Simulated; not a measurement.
A self-consistent single point of LiNbO3 (R-3c, 10 atoms in the cell) with the unnamed code.

Computed with PBEsol, default PAW files made with PBE (plane waves; the unnamed code).

The change in words: lattice scaled by 1.015; basis.ecutwfc: 420 eV → 250 eV. Reference geometry:
```xyz
10
Lattice="2.7282 1.5751 4.4445 -2.7282 1.5751 4.4445 0.0000 -3.1503 4.4445" Properties=species:S:1:pos:R:3 pbc="T T T"
Li     0.0000     0.0000     3.3334
Li     0.0000     0.0000    10.0001
Nb     0.0000     0.0000     0.0000
Nb     0.0000     0.0000     6.6667
O      0.1370     1.5751     7.7778
O     -1.4326    -0.6690     7.7778
O      1.2956    -0.9062     7.7778
O     -0.1370    -1.5751     5.5556
O      1.4326     0.6690     5.5556
O     -1.2956     0.9062     5.5556
```

Reference input (self-consistent single point, DFT, PBEsol, plane waves, default PAW files made with PBE): basis.ecutwfc = 420 eV; kpoints.mp_grid.grid = 8 8 8; hamiltonian.xc = pbesol; hamiltonian.pseudopotentials = {kind: paw} (the program's default PAW files); scf.occupations.method = methfessel_paxton; scf.occupations.width = 0.272 eV. This run's input differs from it in these lines:

Input for the unnamed code:
```diff
@@ -3,5 +3,5 @@
   lattice:
-    - [2.72822100, 1.57513900, 4.44448200]
-    - [-2.72822100, 1.57513900, 4.44448200]
-    - [0.00000000, -3.15027800, 4.44448200]
+    - [2.76914400, 1.59876600, 4.51114900]
+    - [-2.76914400, 1.59876600, 4.51114900]
+    - [0.00000000, -3.19753200, 4.51114900]
   atoms:
@@ -18,3 +18,3 @@
 basis:
-  ecutwfc: 420.0 eV
+  ecutwfc: 250.0 eV
 kpoints:
```

Log, with long lists cut:

```
SCF iter   1: F=—  HF=-12760.723077 eV  |F-HF|=—  |Δ(HF+E_count)|=         —  Δρ=6.70e-2  dr2=2.59e0  ethr=1.77e-3  ⟨swp⟩=5.2  Hψ=11294  notcnv=0
all-band conjugate gradients solve this SCF's bands
preconditioner: auto → Resta (q_TF=auto, 2.482 Å⁻¹)
SCF iter   2: F=—  HF=-12760.108582 eV  |F-HF|=—  |Δ(HF+E_count)|=   6.14e-1  S|Δr|=    0.00e0  Δρ=2.08e-2  dr2=3.43e-1  ethr=1.77e-3  ⟨swp⟩=2.0  Hψ=5381  notcnv=0  defer=192
   [... lines left out ...]
SCF iter   5: F=—  HF=-12760.071926 eV  |F-HF|=—  |Δ(HF+E_count)|=   1.51e-4  S|Δr|=    0.00e0  Δρ=2.27e-4  dr2=6.73e-5  ethr=1.16e-6  ⟨swp⟩=2.0  Hψ=4288  notcnv=0  defer=192
SCF iter   6: F=—  HF=-12760.071775 eV  |F-HF|=—  |Δ(HF+E_count)|=   1.51e-4  S|Δr|=    0.00e0  Δρ=1.88e-5  dr2=2.43e-7  ethr=9.89e-8  ⟨swp⟩=2.4  Hψ=4247  notcnv=0  defer=198
SCF iter   7: F=-12760.071775 eV  HF=-12760.071775 eV  |F-HF|=3.89e-9  |Δ(HF+E_count)|=   1.21e-7  S|Δr|=    0.00e0  Δρ=2.55e-6  dr2=6.90e-9  ethr=1.47e-10  ⟨swp⟩=9.3  Hψ=11427  notcnv=0
SCF 1 converged in 7 iterations: F = -12760.071775 eV  dr2 = 6.90e-9
Stability not checked (fill_not_monotonic)
Free energy (F): -12760.071775 eV
Internal energy: -12760.071778 eV  (E = F + TS)
E sigma→0 (E₀):  -12760.071776 eV
Entropy (-TS):   0.000003 eV (0.000 meV/atom)
Fermi energy:    7.499916 eV
--- Forces (eV/Å), atoms counted from 1 ---
  atom   1  Li    -0.00000000     0.00000000    -0.00000000
  atom   2  Li     0.00000000    -0.00000000     0.00000000
  atom   3  Nb    -0.00000000     0.00000000     0.00000000
  atom   4  Nb    -0.00000000     0.00000000     0.00000000
   [... lines left out ...]
  atom  10  O      0.09361885     0.16215260     0.00000000
--- Stress (GPa, compression-positive) ---
       -2.420230       0.000000      -0.000000
        0.000000      -2.420230      -0.000000
        0.000000       0.000000      -1.445564
  P = ⅓ Tr σ = -2.0953 GPa (-20.953 kbar)
  The stress holds the Pulay correction. Without it, at fixed plane waves, as pw.x and ABINIT print it: P = -69.2267 GPa
```

The run converged in 7 iterations. Against the reference run the free energy goes up by 1.11 eV/atom, the pressure goes from 10.37 to -2.10 GPa, the largest force goes from 0.384 to 0.187 eV/Å and the gap on the mesh goes from 1.869 to 1.766 eV.

The starting cell was generated: these elements placed on a structure prototype, without a prior relaxation; it need not be a known phase or ordering of this composition. Its lattice was rescaled by a random factor within 2.5 % of one. For this run, on top of that: lattice scaled by 1.015. The unnamed code's pressure includes its estimate of the finite-basis (Pulay) stress. Without the estimate this run gives -69.23 GPa. The cutoff lies below the one recommended for these files.
